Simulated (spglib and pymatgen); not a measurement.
Simulated powder pattern, Cu Kα1, λ = 1.54056 Å (kinematic, ideal powder, no thermal factors, no anomalous dispersion; the 14 strongest lines at most, above 1 %, up to 2θ = 90°):

```json
[
 {"2θ (°)": "15.28", "I/Imax (%)": "7.9"},
 {"2θ (°)": "30.85", "I/Imax (%)": "12"},
 {"2θ (°)": "31.08", "I/Imax (%)": "28"},
 {"2θ (°)": "32.04", "I/Imax (%)": "25"},
 {"2θ (°)": "39.02", "I/Imax (%)": "100"},
 {"2θ (°)": "44.35", "I/Imax (%)": "11"},
 {"2θ (°)": "47.02", "I/Imax (%)": "8.8"},
 {"2θ (°)": "55.29", "I/Imax (%)": "27"},
 {"2θ (°)": "57.44", "I/Imax (%)": "9.4"},
 {"2θ (°)": "64.66", "I/Imax (%)": "8.8"},
 {"2θ (°)": "64.96", "I/Imax (%)": "11"},
 {"2θ (°)": "69.74", "I/Imax (%)": "17"},
 {"2θ (°)": "75.45", "I/Imax (%)": "13"},
 {"2θ (°)": "81.93", "I/Imax (%)": "5.1"}
]
```

**Question.** To which candidate does the pattern belong?
(A) ZrNbC2, R-3m, hexagonal axes (No. 166), a = b = 3.2502 Å, c = 15.9680 Å, α = β = 90.00°, γ = 120.00°
(B) Nb2PC, P6₃/mmc (No. 194), a = b = 3.3203 Å, c = 11.5854 Å, α = β = 90.00°, γ = 120.00°
(C) Nb2CS2, P-3m1 (No. 164), a = b = 3.2900 Å, c = 9.3291 Å, α = β = 90.00°, γ = 120.00°
(D) NbPRh, Pnma (No. 62), a = 6.3733 Å, b = 3.7577 Å, c = 7.1615 Å, α = β = γ = 90.00°

**Answer.** B, Nb2PC, P6₃/mmc (No. 194), a = b = 3.3203 Å, c = 11.5854 Å, α = β = 90.00°, γ = 120.00°

Other candidates: Nb2CS2, DFT-relaxed, Materials Project mp-5745; NbPRh, DFT-relaxed, Materials Project mp-1101948; ZrNbC2, DFT-relaxed, Materials Project mp-1215222.

Structure: Materials Project mp-9987, relaxed with DFT. By spglib and pymatgen, symprec 0.01 Å.
